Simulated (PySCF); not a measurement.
Gas-phase reaction: 2 (CH3)3Si + C6H6 = 2 Si + 3 C4H8 (isobutene)

Computed with PySCF and rigid-rotor harmonic-oscillator thermochemistry at 1 bar. † marks an energy on the PBE0/def2-TZVP geometry and frequencies; other levels use their own. 6-31G* has spherical d functions here. Open shells (unrestricted): (CH3)3Si (multiplicity 2), Si (multiplicity 3, electronic degeneracy 9); the rest are closed-shell singlets. Spin-orbit splitting is ignored; it lowers the true energy and changes the entropy of Si. B3LYP is the form with VWN-RPA correlation. (CH3)3Si: computed as isolated molecules; such fragments, hydroxides, amides, oligomers or adducts are transient or little studied in the gas. The harmonic model lacks anharmonicity and excited electronic states, which grow with temperature; levels with a mode under 35 cm⁻¹ are left out. Internal rotation in (CH3)3Si, C4H8 (isobutene) is treated as a harmonic vibration of one conformer, which makes the entropy rough.

ΔH° and ΔS° at 298 K: B3LYP/6-31G* 658 kJ, 260 J/K; HF/6-31G* 526 kJ, 267 J/K; HF/def2-TZVP† 565 kJ, 263 J/K; M06-2X/def2-TZVP† 752 kJ, 263 J/K; PBE/def2-SVP 734 kJ, 260 J/K; PBE/def2-TZVP† 753 kJ, 263 J/K.

With the heat capacities included, give log10 K (1 bar) at 500, 1000, 1200, 1400, 1600 K from B3LYP/6-31G*, HF/6-31G*, HF/def2-TZVP†, M06-2X/def2-TZVP†, PBE/def2-SVP, PBE/def2-TZVP†.


| T (K) | B3LYP/6-31G* | HF/6-31G* | HF/def2-TZVP† | M06-2X/def2-TZVP† | PBE/def2-SVP | PBE/def2-TZVP† |
|---|---|---|---|---|---|---|
| 500 | -55.3 | -41.1 | -45.4 | -64.9 | -63.2 | -65.0 |
| 1000 | -21.3 | -14.0 | -16.3 | -26.0 | -25.2 | -26.0 |
| 1200 | -15.6 | -9.5 | -11.5 | -19.6 | -18.9 | -19.6 |
| 1400 | -11.7 | -6.4 | -8.0 | -15.0 | -14.5 | -15.0 |
| 1600 | -8.7 | -4.0 | -5.5 | -11.6 | -11.1 | -11.6 |
